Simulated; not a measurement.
**GeRh₃ structure problem**

```
GeRh3
1.0
    0.00000     3.06288     3.06288
    3.06288     0.00000     3.06288
    3.06288     3.06288     0.00000
Ge Rh
1 3
Direct
  0.00000   0.00000   0.00000
  0.50000   0.50000   0.50000
  0.25000   0.25000   0.25000
  0.75000   0.75000   0.75000
```

Question: Give the reciprocal lattice vectors (with 2π) and the volume of the Brillouin zone.

Answer: rows in 1/Å:
```
-1.0257   1.0257   1.0257
 1.0257  -1.0257   1.0257
 1.0257   1.0257  -1.0257
```

Zone volume 4.316 Å⁻³.

Question: Reduce the Γ-centred 10×10×10 Monkhorst–Pack mesh by symmetry and time reversal: how many points are left?

Answer: 47 of 1000.

Relaxed structure: PBE, not spin-polarised, no dispersion term. This is a model phase: the elements were set into a structure type, and it need not exist. Analysis: spglib and pymatgen, 0.01 Å.
